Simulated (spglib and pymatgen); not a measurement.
# BaYb₂NiO₅: a form to analyse

```cif
data_Ba4Ni4O20Yb8
_chemical_formula_sum 'Ba4 Yb8 Ni4 O20'
_space_group_name_H-M_alt 'Pnma'
_space_group_IT_number 62
_space_group_name_Hall '-P 2ac 2n'
_cell_length_a 12.13697
_cell_length_b 5.63833
_cell_length_c 6.99664
_cell_angle_alpha 90.000
_cell_angle_beta 90.000
_cell_angle_gamma 90.000
loop_
_atom_site_label
_atom_site_type_symbol
_atom_site_symmetry_multiplicity
_atom_site_Wyckoff_symbol
_atom_site_fract_x
_atom_site_fract_y
_atom_site_fract_z
_atom_site_occupancy
Ba1 Ba 4 c 0.10161 0.75000 0.06949 1
Yb1 Yb 4 c 0.07608 0.25000 0.39267 1
Yb2 Yb 4 c 0.29685 0.25000 0.11529 1
Ni1 Ni 4 c 0.15713 0.25000 0.79629 1
O1 O 4 c 0.10609 0.25000 0.05684 1
O2 O 8 d 0.23338 0.51408 0.34716 1
O3 O 8 d 0.06331 0.02073 0.68392 1
```

**Question.** With the formal charges Ba +2, Yb +3, Ni +2, O -2, give the electrostatic site potentials and the Ewald energy per formula unit.

**Answer.** Ewald energy -242.98 eV per BaYb2NiO5 (-23444 kJ/mol). Potentials: Ba (4c) -19.27 V, Yb (4c at 0.076, 0.250, 0.393) -29.08 V, Yb (4c at 0.297, 0.250, 0.115) -29.87 V, Ni (4c) -28.58 V, O (4c) 19.44 V, O (8d at 0.233, 0.514, 0.347) 22.01 V, O (8d at 0.063, 0.021, 0.684) 21.63 V (zero of potential: the cell average). This is the point-charge term alone, without repulsion, polarisation or covalency.

Structure: Materials Project mp-20445, relaxed with DFT. By spglib and pymatgen, symprec 0.01 Å.
